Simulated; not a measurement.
A self-consistent single point of CsI (Cm, 2 atoms in the cell) with the unnamed code

Method of the run: HSE06, PAW files made with PBE (plane waves; the unnamed code).

The input file:

Input for the unnamed code:
```yaml
# CsI
crystal:
  lattice:
    - [4.665210, 0.000000, 0.000000]
    - [0.000000, 4.665210, 0.000000]
    - [0.000000, 0.000000, 4.665210]
  atoms:
    - { symbol: Cs, position: [-0.006658, -0.001227, -0.001274] }
    - { symbol: I, position: [0.506658, 0.501227, 0.501274] }
basis:
  ecutwfc: 420.0
kpoints:
  mp_grid: { grid: [4, 4, 4] }
hamiltonian:
  xc: hse06
  pseudopotentials: { paw: { folder: ./paw }, kind: paw }
scf:
  occupations: { method: fixed }
output:
  forces: true
  eigenvalues: true
  stress: true
```

Output, abridged:

```
WARN output.stress: scf.convergence.dr2_threshold = 1e-7 eV (the SCF's general default) is looser than the 2e-10 eV advised for a printed stress (1e-10 eV for …
WARN output.stress: scf.exx.energy_threshold = 1e-6 eV is looser than the 2e-8 eV advised for a stress under a hybrid functional (1e-8 eV for each atom of the …
WARN dft: RAYON_NUM_THREADS=1 ignored (pool sized by the plan → 1); use --threads N
Pseudopotentials: kind: paw
Pseudopotential: Cs, paw, valence charge 9
Pseudopotential: I, paw, valence charge 17
davidson cushion auto → on  (no smearing: the cushion is to keep the highest requested band from converging to the state above it …
Crystal: 2 atoms, lattice volume = 101.534 Å³
Basis set: ecut = 420 eV, 1935 PW (Γ), exchange–correlation on 64×64×64 points (8 copies of the dense FFT grid, shifted against one another)
Bands: 17, of which v1, the nominal top of the filled ones, is band 13 counted from 1 (12 counted from 0)
Symmetry: 1 space group operations
Space group: P1 (ITA 1), of the structure as read, at distance tolerance 4.7e-5 Å
k-points: 36 of 64 (time reversal used)
PAW frozen core: Cs, regenerated for the run's functional, and the local potential with it
PAW frozen core: I, regenerated for the run's functional, and the local potential with it
Initial density: superposition of atomic densities (chi_scale 0.1, normalization cell, long waves kept (reshape's long-wave potential 0.00 eV rms))
Initial wavefunctions: pseudopotential atomic-orbital guess
Eigensolver: davidson
Functional: x = pbe(κ = 0.804, μ = 0.2195149727645171), c = pbe(β = 0.06672455060314922), warm-up for x = pbe(κ = 0.804, μ = 0.2195149727645171) + 0.25 (exact − pbe) at short range (hse, ω = 0.20786987370883472 Å⁻¹), c = pbe(β = [...]
   [... inner SCF lines left out ...]
SCF 1 stopped early in 4 iterations: F = -13186.997837 eV  dr2 = 1.85e-4
Functional: x = pbe(κ = 0.804, μ = 0.2195149727645171) + 0.25 (exact − pbe) at short range (hse, ω = 0.20786987370883472 Å⁻¹), c = pbe(β = 0.06672455060314922); HSE06 as pw.x's `hse` composes it (authors' and Libxc's form: `xc: wpbeh`)
Exchange kernel: α = 0.2500, screened, ω = 0.2079 Å⁻¹, Wigner–Seitz truncation, v(0) = 1043.6781 eV·Å³, q-mesh 4×4×4, nearest image of the exchange supercell L = 18.66 Å, pair-density grid 20×20×20, without the augmentation charges, whose exchange [...]
SCF 2 stopped early in 5 iterations: F = -13196.798342 eV  dr2 = 4.70e-7
hybrid outer 1: dexx = +2.809e-3 eV, tail = 6.65e-6 eV
Exchange kernel: α = 0.2500, screened, ω = 0.2079 Å⁻¹, Wigner–Seitz truncation, v(0) = 1043.6781 eV·Å³, q-mesh 4×4×4, nearest image of the exchange supercell L = 18.66 Å, pair-density grid 20×20×20, without the augmentation charges, whose exchange [...]
SCF 3 converged in 4 iterations: F = -13196.798403 eV  dr2 = 1.45e-10
hybrid outer 2: dexx = +8.217e-8 eV, tail = 2.85e-9 eV, Δε = 1.81e-3 eV (about 4.16e-5 eV left of the loop's levels), ΔF = 5.29e-4 eV/Å (tail 1.67e-4)
the search or the solves at the SCF's close seem to have found levels that the self-consistency loop had missed (the run counts 1) …
hybrid SCF converged: 2 outer / 9 inner (+4 warm-up), last move |dexx| = 8.22e-8 eV, tail = 2.85e-9 eV
Stability not checked (fock_operator)
Free energy (F): -13196.798403 eV
Frozen-core exchange: fock
Harris-Foulkes:  -13196.798403 eV  (|F-HF|=5.82e-11)
Internal energy: -13196.798403 eV  (E = F + TS)
E sigma→0 (E₀):  -13196.798403 eV
Fermi energy:    2.786033 eV
--- Per-component energies (eV) ---
  E_band       = -495.411236
  E_kinetic    = 303.070200
  E_local      = -2689.963598  (includes V_loc(G=0)·N_el)
  E_nonlocal   = 136.757612
  E_hartree    = 1195.028229
  E_xc         = -231.793433
  E_vxc        = -200.205696  (∫ρ·V_xc dr)
  E_exx        = -66.399188  (= α·E_x^exact, valence–valence)
  E_paw        = -9844.296385  (= ΣΔE_a)
  E_vpaw       = -302.325367  (= ΣTr[D̂ρ^β])
  E_aug_tail   = -0.002516  (compensation charges beyond the density's cutoff)
  E_ewald      = -1998.684012
  E_core_change = -0.515311  (= ΣΔE_core)
  E_smearing   = -0.000000  (= −TS)
  E_closure    = -0.000001  (closes the sum)
  Σ components = -13196.798403   (vs F -13196.798403, Δ=1.82e-12)
--- Forces (eV/Å), atoms counted from 1 ---
  atom   1  Cs     0.03192431     0.00594037     0.00617892
  atom   2  I     -0.03190204    -0.00593181    -0.00616695
  max |Σ_I F_I| component: 2.23e-5 eV/Å
--- Stress (GPa, compression-positive) ---
       -0.171449       0.003754       0.003898
        0.003754      -0.168616       0.000728
        0.003898       0.000728      -0.168619
  P = ⅓ Tr σ = -0.1696 GPa (-1.696 kbar)
  The stress holds the Pulay correction. Without it, at fixed plane waves, as pw.x and ABINIT print it: P = -0.1781 GPa
--- Band table (eV; the first three rows and the last of 36) ---
  k-point 0: bands = ["-42.3350", "-42.3349", "-42.3349", "-42.3336", "-42.3335", "-19.1132", "-8.6597", "-4.8359", "-4.8359", "-4.8355", "2.6838", "2.6850", "2.6852", "7.4600", "8.0197", "8.0263", "11.6113"]
  k-point 1: bands = ["-42.3350", "-42.3349", "-42.3349", "-42.3336", "-42.3335", "-19.1028", "-8.6579", "-4.9012", "-4.8087", "-4.8085", "1.9032", "2.6311", "2.6320", "8.3885", "8.5578", "9.1690", "11.4742"]
  k-point 2: bands = ["-42.3350", "-42.3349", "-42.3349", "-42.3336", "-42.3335", "-19.0923", "-8.6583", "-4.9547", "-4.7815", "-4.7810", "1.3026", "2.5749", "2.5775", "9.0480", "10.0330", "10.3223", "10.5473"]
  k-point 35: bands = ["-42.3349", "-42.3349", "-42.3349", "-42.3335", "-42.3335", "-19.0557", "-8.3946", "-5.0503", "-5.0501", "-5.0499", "1.5615", "1.5621", "1.5623", "10.7599", "10.7615", "10.7786", "11.5550"]
```

The run converged, with 13 iterations in all over 3 SCF loops.

The starting cell comes from a database of computed structures (which also holds hypothetical and non-ambient phases and stackings), without a prior relaxation at this level. Its atoms were displaced at random from the sites of space group no. 221. Spin-orbit coupling is off. The unnamed code's pressure includes its estimate of the finite-basis (Pulay) stress.

Cost on one core of a shared machine: roughly 3 min.
